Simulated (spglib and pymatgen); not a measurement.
# CdGa₄As₄Se in R3m

Space group R3m, hexagonal axes (No. 160); a = b = 4.113 Å, c = 50.942 Å, α = β = 90.00°, γ = 120.00°

| atom | site | symmetry | x | y | z |
|---|---|---|---|---|---|
| Cd | 3a | 3m | 0.0000 | 0.0000 | 0.9978 |
| Ga | 3a | 3m | 0.0000 | 0.0000 | 0.5976 |
| Ga | 3a | 3m | 0.0000 | 0.0000 | 0.1993 |
| Ga | 3a | 3m | 0.0000 | 0.0000 | 0.8009 |
| Ga | 3a | 3m | 0.0000 | 0.0000 | 0.4030 |
| As | 3a | 3m | 0.0000 | 0.0000 | 0.9465 |
| As | 3a | 3m | 0.0000 | 0.0000 | 0.5484 |
| As | 3a | 3m | 0.0000 | 0.0000 | 0.1501 |
| As | 3a | 3m | 0.0000 | 0.0000 | 0.7517 |
| Se | 3a | 3m | 0.0000 | 0.0000 | 0.3548 |

Q: Decompose the zone-centre vibrations into irreducible representations and say which are IR or Raman active.

A: Point group 3m, 10 atoms in the primitive cell, 30 modes. Γ = 10A1 + 10E. Acoustic: A1 + E. IR active: 9A1 + 9E. Raman active: 9A1 + 9E. Silent: none. (Labels as in phonopy's character tables, standard setting.)

Structure: Materials Project mp-1226806, relaxed with DFT. (spglib and pymatgen; tolerance 0.01 Å.)
